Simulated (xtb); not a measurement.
GeHF2Br, SMILES [Br][GeH]([F])[F]. All values are semi-empirical tight-binding results from xtb (GFN2-xTB unless named), good for trends rather than for accurate numbers. Geometry optimised at GFN2-xTB. This is a generated structure with no PubChem entry under its InChIKey; it may be hypothetical.

Optimised geometry:

```xyz
5

Ge    -0.7465    -0.3125     0.0000
F     -1.4517     0.5101     1.3411
F     -1.4517     0.5101    -1.3411
Br     1.4650     0.0723     0.0000
H     -1.2577    -1.7146     0.0000
```
Charge 0, spin multiplicity 1.

For metal compounds this method's bond lengths and energies can be far off.

Computed properties:
The point group as xtb finds it comes out as Cs and the orbital gap is 6.08 eV. The zero-point energy comes out as 6.9 kcal/mol and the G − E(el) at 298.15 K (modified RRHO) is -12.9 kcal/mol.

Computed atomic charges and the Wiberg bond orders between heavy atoms:
charges (e) Ge1 0.41, F2 -0.24, F3 -0.24, Br4 -0.02, H5 0.08. Bond orders Ge1–F2 1.10, Ge1–F3 1.10, Ge1–Br4 1.19.
